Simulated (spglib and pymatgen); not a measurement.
```yaml
crystal:
  lattice:
    - [7.60474, 0.00000, 0.00000]
    - [-3.80237, 6.58590, 0.00000]
    - [0.00000, 0.00000, 7.51398]
  atoms:
    - { symbol: Al, position: [0.00000, 0.00000, 0.00000] }
    - { symbol: Al, position: [0.00000, 0.00000, 0.50000] }
    - { symbol: Al, position: [0.46812, 0.93625, 0.25000] }
    - { symbol: Al, position: [0.53188, 0.06375, 0.75000] }
    - { symbol: Al, position: [0.53188, 0.46812, 0.75000] }
    - { symbol: Al, position: [0.46812, 0.53188, 0.25000] }
    - { symbol: Al, position: [0.06375, 0.53188, 0.25000] }
    - { symbol: Al, position: [0.93625, 0.46812, 0.75000] }
    - { symbol: Al, position: [0.19395, 0.38791, 0.93916] }
    - { symbol: Al, position: [0.80605, 0.61209, 0.06084] }
    - { symbol: Al, position: [0.80605, 0.19395, 0.43916] }
    - { symbol: Al, position: [0.19395, 0.80605, 0.56084] }
    - { symbol: Al, position: [0.61209, 0.80605, 0.93916] }
    - { symbol: Al, position: [0.38791, 0.19395, 0.06084] }
    - { symbol: Al, position: [0.80605, 0.61209, 0.43916] }
    - { symbol: Al, position: [0.19395, 0.38791, 0.56084] }
    - { symbol: Al, position: [0.19395, 0.80605, 0.93916] }
    - { symbol: Al, position: [0.80605, 0.19395, 0.06084] }
    - { symbol: Al, position: [0.38791, 0.19395, 0.43916] }
    - { symbol: Al, position: [0.61209, 0.80605, 0.56084] }
    - { symbol: Co, position: [0.33333, 0.66667, 0.75000] }
    - { symbol: Co, position: [0.66667, 0.33333, 0.25000] }
    - { symbol: Co, position: [0.12698, 0.25397, 0.25000] }
    - { symbol: Co, position: [0.87302, 0.74603, 0.75000] }
    - { symbol: Co, position: [0.87302, 0.12698, 0.75000] }
    - { symbol: Co, position: [0.12698, 0.87302, 0.25000] }
    - { symbol: Co, position: [0.74603, 0.87302, 0.25000] }
    - { symbol: Co, position: [0.25397, 0.12698, 0.75000] }
```

Task: Give it as an XYZ file.

Result: 
```xyz
28
Lattice="7.6047 0.0000 0.0000 -3.8024 6.5859 0.0000 0.0000 0.0000 7.5140" Properties=species:S:1:pos:R:3 pbc="T T T"
Al     0.0000     0.0000     0.0000
Al     0.0000     0.0000     3.7570
Al     0.0000     6.1660     1.8785
Al     3.8024     0.4199     5.6355
Al     2.2648     3.0830     5.6355
Al     1.5376     3.5029     1.8785
Al    -1.5376     3.5029     1.8785
Al     5.3399     3.0830     5.6355
Al     0.0000     2.5547     7.0568
Al     3.8024     4.0312     0.4572
Al     5.3923     1.2774     3.2998
Al    -1.5899     5.3085     4.2141
Al     1.5899     5.3085     7.0568
Al     2.2125     1.2774     0.4572
Al     3.8024     4.0312     3.2998
Al     0.0000     2.5547     4.2141
Al    -1.5899     5.3085     7.0568
Al     5.3923     1.2774     0.4572
Al     2.2125     1.2774     3.2998
Al     1.5899     5.3085     4.2141
Co     0.0000     4.3906     5.6355
Co     3.8024     2.1953     1.8785
Co     0.0000     1.6726     1.8785
Co     3.8024     4.9133     5.6355
Co     6.1562     0.8363     5.6355
Co    -2.3538     5.7496     1.8785
Co     2.3538     5.7496     1.8785
Co     1.4485     0.8363     5.6355
```

Structure: Materials Project mp-196, relaxed with DFT. By spglib and pymatgen, symprec 0.01 Å.
